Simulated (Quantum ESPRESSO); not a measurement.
Cs2KInBr6, space group Fm-3m (No. 225):

```yaml
crystal:
  lattice:
    - [0.00000, 5.88626, 5.88626]
    - [5.88626, 0.00000, 5.88626]
    - [5.88626, 5.88626, 0.00000]
  atoms:
    - { symbol: K, position: [0.50000, 0.50000, 0.50000] }
    - { symbol: Cs, position: [0.75000, 0.75000, 0.75000] }
    - { symbol: Cs, position: [0.25000, 0.25000, 0.25000] }
    - { symbol: In, position: [0.00000, 0.00000, 0.00000] }
    - { symbol: Br, position: [0.76955, 0.23045, 0.23045] }
    - { symbol: Br, position: [0.23045, 0.76955, 0.76955] }
    - { symbol: Br, position: [0.23045, 0.76955, 0.23045] }
    - { symbol: Br, position: [0.76955, 0.23045, 0.76955] }
    - { symbol: Br, position: [0.23045, 0.23045, 0.76955] }
    - { symbol: Br, position: [0.76955, 0.76955, 0.23045] }
```
Geometry: a computed entry of the Materials Project; it was not checked against measured cells. It is Cs2KInBr6 in Fm-3m; whether this form has been observed was not checked. Stability against distortions was not tested.

```csv
site,Wyckoff letter,site symmetry
K,b,m-3m
Cs,c,-43m
In,a,m-3m
Br,e,4mm
```

Cores are frozen. Against all-electron runs on small test molecules, this scheme's |Vzz| missed by −5 % on Br.

Task: Where does symmetry force the field gradient to vanish or to be axial, and what does PBE PAW (JTH datasets; density from pw.x of a modified build of Quantum ESPRESSO, gradients reconstructed from it by a script) give?

Result: 
```json
[
 {"site": "K", "by symmetry": "vanishes (cubic site)", "Vzz (a.u.)": "0", "η_Q": "–"},
 {"site": "Cs", "by symmetry": "vanishes (cubic site)", "Vzz (a.u.)": "0", "η_Q": "–"},
 {"site": "In", "by symmetry": "vanishes (cubic site)", "Vzz (a.u.)": "0", "η_Q": "–"},
 {"site": "Br", "by symmetry": "axial, η = 0 (an axis of order 3 or more)", "Vzz (a.u.)": "2.634", "η_Q": "0.00"}
]
```
